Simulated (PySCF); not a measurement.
Method: TPSSh-D3(BJ)/def2-TZVP // BP86-D3(BJ)/def2-SVP in PySCF 2.14.0. All species are isolated molecules in the gas phase. One relaxed conformer stands for a flexible species; it need not be the lowest. 

Reference species: [Cd(F)(Cl)] (neutral, multiplicity 1).

```yaml
mean_distance_from_the_central_atom_to_its_bonded_neighbours: 2.108 Å
coordination_number: 2
```

Changed species: [Cd(F)(OCH3)] (Y = OCH3; the reference has Y = Cl).

**Question.** Predict the effect on the mean distance from the central atom to its bonded neighbours and coordination number.

**Answer.** the mean distance from the central atom to its bonded neighbours falls by 0.151 Å, to 1.957 Å; the coordination number stays essentially unchanged.
